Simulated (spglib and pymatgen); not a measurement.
Total pair distribution g(r) of the ideal crystal, all pairs weighted alike, broadened by a Gaussian of σ = 0.08 Å:

```
r (Å)  g(r)
-----  ----
2.2    0.00
2.3    0.01
2.4    0.20
2.5    1.48
2.6    2.56
2.7    1.44
2.8    0.48
2.9    0.96
3.0    2.75
3.1    4.07
3.2    3.23
3.3    1.40
3.4    0.32
3.5    0.40
3.6    0.52
3.7    0.95
3.8    0.84
3.9    0.19
4.0    0.02
4.1    0.18
4.2    0.72
4.3    0.98
4.4    1.66
4.5    1.48
4.6    0.31
4.7    0.12
4.8    0.42
4.9    0.75
5.0    0.76
5.1    0.99
5.2    1.33
5.3    1.43
5.4    2.00
5.5    2.37
5.6    2.01
5.7    1.33
5.8    0.59
5.9    0.15
6.0    0.30
```

Question: Pick the candidate that matches the pair distribution.
A) Lu3SnC, Pm-3m (No. 221), a = b = c = 4.7282 Å, α = β = γ = 90.00°
B) LuSnPd, P-62m (No. 189), a = b = 7.5070 Å, c = 3.8286 Å, α = β = 90.00°, γ = 120.00°
C) LuNi4Sn, F-43m (No. 216), a = b = c = 6.9909 Å, α = β = γ = 90.00°
D) LuCoSn, Pnma (No. 62), a = 6.9224 Å, b = 4.4504 Å, c = 7.5607 Å, α = β = γ = 90.00°

Answer: D, LuCoSn, Pnma (No. 62), a = 6.9224 Å, b = 4.4504 Å, c = 7.5607 Å, α = β = γ = 90.00°

Other candidates: LuNi4Sn, DFT-relaxed, Materials Project mp-568552; Lu3SnC, DFT-relaxed, Materials Project mp-10609; LuSnPd, DFT-relaxed, Materials Project mp-1080768.

Structure: Materials Project mp-1102047, relaxed with DFT. By spglib and pymatgen, symprec 0.01 Å.
